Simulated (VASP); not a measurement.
# Lattice of NiAsRh (Zaccariniite) across functionals and dispersion corrections, part 3 of 3

How close do the usual functionals, with and without dispersion, come to the cell of NiAsRh (Zaccariniite)? The start is a cell from a database of measured crystal structures.

VASP 6.6.1, plane waves and PAW; the level of theory is named at each step.

Still holding for the runs below: The k-mesh is coarse for a metal.

So far. Step 3 (Relaxation with LDA): It ends at 12.65 Å³/atom, -2.2 % from the start, with -0.05 GPa left. The conventional cell has a = 3.535 and c = 6.072 Å. Step 4 (Relaxation with PBE): It ends at 13.45 Å³/atom, +4.0 % from the start, with 0.03 GPa left. The conventional cell has a = 3.612 and c = 6.185 Å.

### Step 5. Relaxation with r2SCAN

This step: r2SCAN, spin-polarised from a ferromagnetic start; plane waves and PAW (Ni, As, Rh_pv) (VASP 6.6.1).

r2SCAN adds the kinetic-energy density, costs more than a GGA and is run with LASPH.

The input, INCAR:

```
SYSTEM = NiAsRh
PREC = Accurate
ENCUT = 520
EDIFF = 1E-06
NELM = 100
ISMEAR = -1
SIGMA = 0.05
LREAL = .FALSE.
ALGO = Normal
METAGGA = R2SCAN
LASPH = .TRUE.
NBANDS = 42
ISPIN = 2
MAGMOM = 1 1 0 0 0.6 0.6
LMAXMIX = 4
LORBIT = 11
LWAVE = .FALSE.
LCHARG = .FALSE.
KPAR = 2
IBRION = 2
NSW = 60
ISIF = 3
EDIFFG = -0.01
```

The input, POSCAR:

```
NiAsRh
1.0
    3.5498000000      0.0000000000      0.0000000000
    0.0000000000      3.5498000000      0.0000000000
    0.0000000000      0.0000000000      6.1573000000
Ni As Rh
2 2 2
Direct
    0.0000000000      0.0000000000      0.0000000000
    0.5000000000      0.5000000000      0.0000000000
    0.5000000000      0.0000000000      0.7508000000
    0.0000000000      0.5000000000      0.2492000000
    0.5000000000      0.0000000000      0.3604000000
    0.0000000000      0.5000000000      0.6396000000
```

The input, KPOINTS:

```
Automatic mesh
0
Gamma
6 6 3
0 0 0
```

Potentials, in the order of the species: Ni, As and Rh_pv (PBE family, release 64).

On the command line:

```bash
$ mpirun -np 2 vasp_std
```

Log:

```text
[banner, memory and clock lines left out]
running    2 mpi-ranks, on    1 nodes
[...]
[... a notice as in an earlier step ...]

 LDA part: xc-table for (None), standard interpolation
 POSCAR, INCAR and KPOINTS ok, starting setup
[...]
entering main loop
       N       E                     dE             d eps       ncg     rms          rms(c)
DAV:   1     0.555099682102E+03    0.55510E+03   -0.31156E+04  3544   0.173E+03
DAV:   2    -0.703115117415E+02   -0.62541E+03   -0.59580E+03  3406   0.471E+02
DAV:   3    -0.116717028376E+03   -0.46406E+02   -0.43738E+02  3688   0.138E+02
DAV:   4    -0.117989375878E+03   -0.12723E+01   -0.12609E+01  3848   0.225E+01
[...]
DAV:  14    -0.104169029666E+03   -0.62442E-05   -0.55615E-05  4158   0.607E-02    0.203E-02
DAV:  15    -0.104169031898E+03   -0.22325E-05   -0.90033E-06  3702   0.226E-02    0.688E-03
DAV:  16    -0.104169032893E+03   -0.99497E-06   -0.21275E-06  2746   0.171E-02
   1 F= -.10416903E+03 E0= -.10416532E+03  d E =-.104169E+03  mag=    -0.0001
[... from here on, the cycles between the ionic steps are left out ...]
   2 F= -.10417794E+03 E0= -.10417416E+03  d E =-.890812E-02  mag=     0.0000
   3 F= -.10418968E+03 E0= -.10418593E+03  d E =-.206438E-01  mag=    -0.0000
   4 F= -.10419222E+03 E0= -.10418832E+03  d E =-.254395E-02  mag=    -0.0000
   5 F= -.10419309E+03 E0= -.10418924E+03  d E =-.341058E-02  mag=     0.0000
   6 F= -.10419354E+03 E0= -.10418968E+03  d E =-.452830E-03  mag=     0.0000
   7 F= -.10419362E+03 E0= -.10418976E+03  d E =-.534192E-03  mag=     0.0000
   8 F= -.10419362E+03 E0= -.10418976E+03  d E =-.536470E-03  mag=    -0.0000
   9 F= -.10419363E+03 E0= -.10418977E+03  d E =-.690328E-05  mag=    -0.0000
 trial-energy change:   -0.000007  1 .order   -0.000016   -0.000075    0.000042
 step:   0.4996(harm=  0.6160)  dis= 0.00014  next Energy=  -104.193642 (dE=-0.181E-04)
 reached required accuracy - stopping structural energy minimisation
```

Wall time 9.3 min (2 MPI ranks of Intel Xeon 6975P-C (Granite Rapids), shared host); peak memory 0.58 GiB.

Parts of OUTCAR (step 5):

```text
  Total       -0.0412966     -0.0412966     -0.0547785      0.0000000      0.0000000      0.0000000
  in kB       -0.8404191     -0.8404191     -1.1147879      0.0000000      0.0000000      0.0000000
  external PRESSURE =      -0.9318753 kB  Pullay stress =       0.0000000 kB

 POSITION                                       TOTAL-FORCE (eV/Angst)
 -----------------------------------------------------------------------------------
      0.00000      0.00000      0.00000        -0.000000      0.000000     -0.000000
      1.79419      1.79419      0.00000        -0.000000     -0.000000     -0.000000
      1.79419      0.00000      4.58149        -0.000000     -0.000000     -0.004021
      0.00000      1.79419      1.53263        -0.000000      0.000000      0.004021
      1.79419      0.00000      2.21061         0.000000     -0.000000     -0.002621
      0.00000      1.79419      3.90351        -0.000000      0.000000      0.002621
 -----------------------------------------------------------------------------------
    total drift:                                0.000000      0.000000      0.000000

  FREE ENERGIE OF THE ION-ELECTRON SYSTEM (eV)
  ---------------------------------------------------
  free  energy   TOTEN  =      -104.1936306273 eV

  energy  without entropy=     -104.1859041939  energy(sigma->0) =     -104.18976741

 magnetization (x)
# of ion       s       p       d       tot
------------------------------------------
    1        0.000   0.000  -0.000  -0.000
    2        0.000   0.000  -0.000  -0.000
    3        0.000  -0.000  -0.000  -0.000
    4        0.000  -0.000  -0.000  -0.000
    5        0.000  -0.000   0.000   0.000
    6        0.000  -0.000   0.000   0.000
--------------------------------------------------
tot          0.000  -0.000   0.000   0.000

[... 2 parts as in an earlier step ...]

[... 2 further parts left out ...]
[key lines of the parts left out:]
E-fermi :  10.3592
```

Step by step:

```tsv
step	energy less that of the first step (eV)	largest force (eV/Å)	pressure (GPa)	volume (Å³)
1	0.0000	0.3701	2.62	77.59
2	-0.0089	0.1631	-3.36	79.98
3	-0.0206	0.0763	-0.91	78.94
4	-0.0232	0.1519	0.55	78.50
5	-0.0241	0.0759	0.03	78.65
6	-0.0245	0.0239	0.09	78.64
7	-0.0246	0.0051	0.10	78.64
8	-0.0246	0.0102	0.10	78.64
9	-0.0246	0.0040	-0.09	78.73
```

```tsv
conventional cell, symmetrised	before	after	change
a (Å)	3.550	3.588	+1.1 %
b (Å)	3.550	3.588	+1.1 %
c (Å)	6.157	6.114	-0.7 %
volume (Å³/atom)	12.93	13.12	+1.5 %
```

The relaxed structure:

```xyz
6
Lattice="3.5884 0.0000 0.0000 0.0000 3.5884 0.0000 0.0000 0.0000 6.1141" Properties=species:S:1:pos:R:3 pbc="T T T"
Ni    0.0000    0.0000    0.0000
Ni    1.7942    1.7942    0.0000
As    1.7942    0.0000    4.5815
As    0.0000    1.7942    1.5326
Rh    1.7942    0.0000    2.2106
Rh    0.0000    1.7942    3.9035
```

It ends at 13.12 Å³/atom, +1.5 % from the start, with -0.09 GPa left. The conventional cell has a = 3.588 and c = 6.114 Å.

### Step 6. Relaxation with PBEsol + D3(BJ)

This step: PBEsol with D3(BJ), spin-polarised from a ferromagnetic start; plane waves and PAW (Ni, As, Rh_pv) (VASP 6.6.1).

A dispersion term adds the long-range attraction that semilocal functionals lack. D3 with Becke-Johnson damping keeps a finite attraction at short range.

INCAR: that of step 5 with these lines changed.

```diff
@@ -9,4 +9,4 @@
 ALGO = Normal
-METAGGA = R2SCAN
-LASPH = .TRUE.
+GGA = PS
+IVDW = 12
 NBANDS = 42
@@ -14,2 +14,3 @@
 MAGMOM = 1 1 0 0 0.6 0.6
+LASPH = .TRUE.
 LMAXMIX = 4
```

POSCAR is that of step 5.

KPOINTS is that of step 5.

On the command line:

```bash
$ mpirun -np 2 vasp_std
```

Log:

```text
[banner, memory and clock lines left out]
running    2 mpi-ranks, on    1 nodes
[...]
[... a notice as in an earlier step ...]

 LDA part: xc-table for (Slater+PW92), standard interpolation
 POSCAR, INCAR and KPOINTS ok, starting setup
[...]
entering main loop
       N       E                     dE             d eps       ncg     rms          rms(c)
[... 16 cycles as in an earlier step ...]
   1 F= -.44569075E+02 E0= -.44565305E+02  d E =-.445691E+02  mag=     0.0000
[... from here on, the cycles between the ionic steps are left out ...]
   2 F= -.44459326E+02 E0= -.44454852E+02  d E =0.109749E+00  mag=    -0.0000
   3 F= -.44635526E+02 E0= -.44631592E+02  d E =-.664516E-01  mag=     0.0000
   4 F= -.44635546E+02 E0= -.44631607E+02  d E =-.664709E-01  mag=    -0.0000
   5 F= -.44637773E+02 E0= -.44633800E+02  d E =-.222718E-02  mag=     0.0000
   6 F= -.44637994E+02 E0= -.44634030E+02  d E =-.244813E-02  mag=    -0.0000
   7 F= -.44638116E+02 E0= -.44634178E+02  d E =-.122375E-03  mag=     0.0000
   8 F= -.44638117E+02 E0= -.44634178E+02  d E =-.122687E-03  mag=     0.0000
[...]
reached required accuracy - stopping structural energy minimisation
```

The job ended after 2.6 min (2 MPI ranks; peak memory 0.58 GiB).

Parts of OUTCAR (step 6):

```text
 Edisp (eV)   -3.27336

 Edisp (eV)   -3.27323

  Total      -0.03025    -0.03025     0.01977     0.00000     0.00000     0.00000
  in kB      -0.64459    -0.64459     0.42134     0.00000     0.00000     0.00000
  external pressure =       -0.29 kB  Pullay stress =        0.00 kB

 POSITION                                       TOTAL-FORCE (eV/Angst)
 -----------------------------------------------------------------------------------
      0.00000      0.00000      0.00000        -0.000000      0.000000      0.000000
      1.75915      1.75915      0.00000         0.000000     -0.000000      0.000000
      1.75915      0.00000      4.54237         0.000000     -0.000000     -0.008231
      0.00000      1.75915      1.53126         0.000000      0.000000      0.008231
      1.75915      0.00000      2.19286         0.000000     -0.000000     -0.003030
      0.00000      1.75915      3.88077         0.000000      0.000000      0.003030
 -----------------------------------------------------------------------------------
    total drift:                                0.000000      0.000000      0.000000

  FREE ENERGIE OF THE ION-ELECTRON SYSTEM (eV)
  ---------------------------------------------------
  free  energy   TOTEN  =       -44.6381165014 eV

  energy  without entropy=      -44.6302392411  energy(sigma->0) =      -44.63417787

 magnetization (x)
# of ion       s       p       d       tot
------------------------------------------
    1        0.000   0.000   0.000   0.000
    2        0.000   0.000   0.000   0.000
    3        0.000   0.000   0.000   0.000
    4        0.000   0.000   0.000   0.000
    5        0.000   0.000  -0.000   0.000
    6        0.000   0.000  -0.000   0.000
--------------------------------------------------
tot          0.000   0.000   0.000   0.000

[... 2 parts as in an earlier step ...]

[... 2 further parts left out ...]
[key lines of the parts left out:]
E-fermi :  11.1056
```

It ends at 12.53 Å³/atom, -3.1 % from the start, with -0.03 GPa left. The conventional cell has a = 3.518 and c = 6.074 Å. Against plain PBEsol, the dispersion term moves a by -1.1 % and c by -0.7 %.

### Step 7. The cells as a table

This step: relaxed cells at several levels; plane waves and PAW (VASP 6.6.1).

No new run; the numbers come from the runs before.

Lengths are those of the conventional cell; cost is the wall time of each run, as given at its step, times its ranks, without the set-up around it. Results by level, by row:

```tsv
level	volume (Å³/atom)	change from the start (%)	a (Å)	c (Å)	largest site moment (μB)	cost (core minutes)
PBEsol	12.91	-0.2	3.558	6.116	0	5.43
LDA	12.65	-2.2	3.535	6.072	0	4.87
PBE	13.45	4	3.612	6.185	0	5.8
r2SCAN	13.12	1.5	3.588	6.114	0	18.5
PBEsol + D3(BJ)	12.53	-3.1	3.518	6.074	0	5.17
```

### Step 8. What came out

```
volume, PBEsol          : 12.91 Å³/atom
volume, LDA             : 12.65 Å³/atom
volume, PBE             : 13.45 Å³/atom
volume, r2SCAN          : 13.12 Å³/atom
volume, PBEsol + D3(BJ) : 12.53 Å³/atom
```

**Reading.** For NiAsRh (Zaccariniite) the levels give volumes between 12.53 Å³/atom (PBEsol + D3(BJ)) and 13.45 Å³/atom (PBE), a spread of 7.3 %, while the cost of the finished runs spans a factor of 3.8. Against the volume of the start, a cell from experiment, PBEsol comes nearest (-0.2 %) and PBE lies farthest (+4.0 %); thermal expansion is in that cell alone. Within 2 % of it: PBEsol and r2SCAN. The costs hold the number of ionic steps as well as the price of the functional. Against the listed lengths the levels give a from -0.9 % to +1.7 % and c from -1.4 % to +0.5 %. All runs lost the moments they were started with, so they describe a non-magnetic state; an order that doesn't fit this cell would change the volume. Adding D3(BJ) to PBEsol changes the volume by -2.9 % (a by -1.1 % and c by -0.7 %). Within 0.02 Å all end in space group P4/nmm; the runs can't lower the symmetry of the start. The k-sampling is coarse for a metal, so the Fermi level, moments, pressures and the shape of the cell carry errors. Only the typed magnetic starts were tried, so the magnetic ground state may differ and with it the other results. Each is a single relaxation on the plane waves of the start cell, so larger changes of volume carry a basis-set error that was not tested here. Zero-point and thermal expansion are not included.

[Lines on the potential files, build, host, timing and source positions are cut from VASP's logs without a mark.]

[Logs are printed without paths, hosts, clocks, repeated set-up lines and the standing remarks that a program may print on its own settings, such as how far it seeks lower states.]

[Hosts, paths, dates, database ids (printed as entryN), source tags and the programs' standing remarks are cut or masked in the printed files.]

[A measured line is paired with the nearest computed mode of its activity, which favours agreement.]

[In band tables of VASP the shares of atoms and orbitals are scaled to a sum of 1 inside the atoms' spheres.]
